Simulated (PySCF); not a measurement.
Gas-phase reaction: 2 GaH₃.NH₃ ⇌ Ga₂H₆ + 3 H₂ + 2 N

Method: PySCF energies plus ideal-gas RRHO corrections (1 bar). † marks an energy on the PBE0/def2-TZVP geometry and frequencies; other levels use their own. MP2 and CCSD(T) freeze the core. 6-31G* has spherical d functions here. Open shells (unrestricted): N (multiplicity 4); the rest are closed-shell singlets. B3LYP is the form with VWN-RPA correlation. Ga: all electrons, no relativistic terms. Adducts (GaH₃.NH₃) have no counterpoise correction, and HF, PBE, BLYP, B3LYP and PBE0 lack dispersion. GaH₃.NH₃, Ga₂H₆: computed as isolated molecules; such fragments, hydroxides, amides, oligomers or adducts are transient or little studied in the gas. MP2 isn't extrapolated to the basis-set limit. CCSD(T) isn't extrapolated to the basis-set limit.

```csv
level,"ΔH°(298 K), kJ"
B3LYP/6-31G*,[?]
CCSD(T)/def2-SVP†,1016
CCSD(T)/def2-TZVPP†,1046
HF/6-31G*,[?]
MP2/def2-SVP†,1064
MP2/def2-TZVPP†,[?]
PBE0/def2-QZVP†,1133
LDA/def2-TZVP†,[?]
```

Complete the blanks.


- B3LYP/6-31G*, ΔH°(298 K), kJ: 1081
- HF/6-31G*, ΔH°(298 K), kJ: 592
- MP2/def2-TZVPP†, ΔH°(298 K), kJ: 1099
- LDA/def2-TZVP†, ΔH°(298 K), kJ: 1378
